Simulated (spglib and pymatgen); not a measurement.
Er₃NiGe₂: orthorhombic, a = 11.2115 Å, b = 4.1057 Å, c = 11.1398 Å, α = 90.00°, β = 90.00°, γ = 90.00°.

### Question
Compute d for (-2 1 2) and (1 1 -2) and their interplanar angle.

### Answer
d(-2 1 2) = 2.847 Å, d(1 1 -2) = 3.170 Å, angle between normals 84.2°; both lie in the zone [-4 -2 -3].

### Question
Give the spacings of the planes (1 -1 1) and (111) and the angle between them.

### Answer
d(1 -1 1) = 3.643 Å, d(111) = 3.643 Å, angle between normals 125.1°; both lie in the zone [-1 0 1].

### Question
Give the spacings of the planes (1 -1 1) and (-1 -1 3) and the angle between them.

### Answer
d(1 -1 1) = 3.643 Å, d(-1 -1 3) = 2.674 Å, angle between normals 42.6°; both lie in the zone [-1 -2 -1].

The structure is the DFT-relaxed one (GGA, GGA+U or r2SCAN) of Materials Project entry mp-1213162. Analysis: spglib and pymatgen, 0.01 Å.
